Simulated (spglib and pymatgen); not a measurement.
Space group P2₁ (No. 4); a = 6.8985 Å, b = 7.1133 Å, c = 9.1596 Å, α = γ = 90.00°, β = 107.67°

| atom | site | symmetry | x | y | z |
|---|---|---|---|---|---|
| K | 2a | 1 | 0.7545 | 0.2076 | 0.0624 |
| Sm | 2a | 1 | 0.2710 | 0.7031 | 0.4488 |
| Ge | 2a | 1 | 0.2774 | 0.2370 | 0.6737 |
| Se | 2a | 1 | 0.4670 | 0.9761 | 0.2757 |
| Se | 2a | 1 | 0.5139 | 0.4623 | 0.2938 |
| Se | 2a | 1 | 0.0741 | 0.2408 | 0.8387 |
| Se | 2a | 1 | 0.0660 | 0.3091 | 0.4219 |

Problem. List the strongest reflections for Cu Kα radiation (λ = 1.54184 Å).

Solution. Simulated powder pattern, Cu Kα, λ = 1.54184 Å (kinematic, ideal powder, no thermal factors, no anomalous dispersion; the 30 strongest lines at most, above 1 %, up to 2θ = 90°):

| 2θ (°) | I/Imax (%) | hkl |
|---|---|---|
| 10.14 | 100 | (001) |
| 16.07 | 30 | (011) |
| 18.92 | 9.6 | (-1 1 1) |
| 25.04 | 17 | (020) |
| 27.76 | 17 | (102) |
| 28.54 | 28 | (120) |
| 28.62 | 26 | (-2 0 2) |
| 28.83 | 7.1 | (-2 1 1) |
| 29.95 | 8.9 | (210) |
| 30.52 | 41 | (112) |
| 31.31 | 33 | (-2 1 2) |
| 32.48 | 18 | (022) |
| 32.73 | 22 | (-1 2 2) |
| 36.34 | 6.0 | (-2 2 1) |
| 36.73 | 12 | (-2 1 3) |
| 37.25 | 27 | (220) |
| 37.41 | 9.3 | (103) |
| 39.37 | 17 | (-1 0 4) |
| 39.38 | 6.4 | (031) |
| 39.57 | 6.3 | (113) |
| 40.04 | 5.4 | (023) |
| 40.96 | 6.7 | (221) |
| 41.09 | 8.6 | (212) |
| 43.21 | 10.0 | (310) |
| 47.66 | 9.4 | (132) |
| 48.82 | 9.1 | (320)+(-1 3 3) |
| 49.82 | 10 | (-1 0 5) |
| 51.38 | 8.0 | (040) |
| 54.65 | 5.8 | (124) |
| 55.97 | 7.9 | (-3 2 4) |

Structure: Materials Project mp-11634, relaxed with DFT. By spglib and pymatgen, symprec 0.01 Å.
